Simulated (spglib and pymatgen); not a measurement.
Space group Pmc2₁ (No. 26); a = 7.661 Å, b = 5.377 Å, c = 5.623 Å, α = 90.00°, β = 90.00°, γ = 90.00°

```tsv
atom	site	symmetry	x	y	z
Li	2b	m..	0.5000	0.7157	0.1246
Nd	2a	m..	0.0000	0.7356	0.1966
Ti	4c	1	0.2661	0.2382	0.2208
O	4c	1	0.2871	0.0557	0.5581
O	4c	1	0.2002	0.5417	0.4773
O	2a	m..	0.0000	0.1714	0.2727
O	2b	m..	0.5000	0.3502	0.2536
```

**Question.** List all atoms of the conventional cell.

**Answer.** 20 atoms, in fractional coordinates:

```tsv
atom	x	y	z
Li	0.5000	0.2843	0.6246
Li	0.5000	0.7157	0.1246
Nd	0.0000	0.2644	0.6966
Nd	0.0000	0.7356	0.1966
Ti	0.2661	0.2382	0.2208
Ti	0.2661	0.7618	0.7208
Ti	0.7339	0.2382	0.2208
Ti	0.7339	0.7618	0.7208
O	0.2871	0.0557	0.5581
O	0.2871	0.9443	0.0581
O	0.7129	0.0557	0.5581
O	0.7129	0.9443	0.0581
O	0.2002	0.4583	0.9773
O	0.2002	0.5417	0.4773
O	0.7998	0.4583	0.9773
O	0.7998	0.5417	0.4773
O	0.0000	0.1714	0.2727
O	0.0000	0.8286	0.7727
O	0.5000	0.3502	0.2536
O	0.5000	0.6498	0.7536
```

The structure is the DFT-relaxed one (GGA, GGA+U or r2SCAN) of Materials Project entry mp-1105497. Worked out with spglib and pymatgen to 0.01 Å.
